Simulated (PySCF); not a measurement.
Gas-phase reaction: 2 ZrCl3OH + 2 H2O ⇌ 2 ZrCl2(OH)2 + 2 Cl + H2

Method: PySCF energies (xtb for GFN2) plus ideal-gas RRHO corrections (1 bar). † marks an energy on the PBE0/def2-TZVP geometry and frequencies; other levels use their own. Open shells (unrestricted): Cl (multiplicity 2, electronic degeneracy 6); the rest are closed-shell singlets. GFN2 has no spin-polarisation term. Spin-orbit splitting is ignored; it lowers the true energy and changes the entropy of Cl. B3LYP is the form with VWN-RPA correlation. Zr: scalar-relativistic def2 core potential, no spin-orbit coupling. ZrCl3OH, ZrCl2(OH)2: computed as isolated molecules; such fragments, hydroxides, amides, oligomers or adducts are transient or little studied in the gas. The harmonic model lacks anharmonicity and excited electronic states, which grow with temperature; levels with a mode under 35 cm⁻¹ are left out. Soft modes under 120 cm⁻¹ make the harmonic entropy rough for ZrCl3OH, ZrCl2(OH)2.

ΔH° and ΔS° at 298 K: B3LYP/def2-TZVP† 431 kJ, 106 J/K; GFN2-xTB 519 kJ, 132 J/K; HF/def2-TZVP† 311 kJ, 106 J/K; M06-2X/def2-TZVP† 457 kJ, 106 J/K.

Problem. With the heat capacities included, give log10 K (1 bar) at 600, 800, 1200, 1600, 1800 K from B3LYP/def2-TZVP†, GFN2-xTB, HF/def2-TZVP†, M06-2X/def2-TZVP†.

Solution. 
```
T (K)  B3LYP/def2-TZVP†  GFN2-xTB  HF/def2-TZVP†  M06-2X/def2-TZVP†
-----  ----------------  --------  -------------  -----------------
600               -31.7     -38.0          -21.3              -34.0
800               -22.1     -26.4          -14.2              -23.8
1200              -12.3     -14.7           -7.1              -13.4
1600               -7.3      -8.7           -3.4               -8.1
1800               -5.6      -6.7           -2.1               -6.4
```
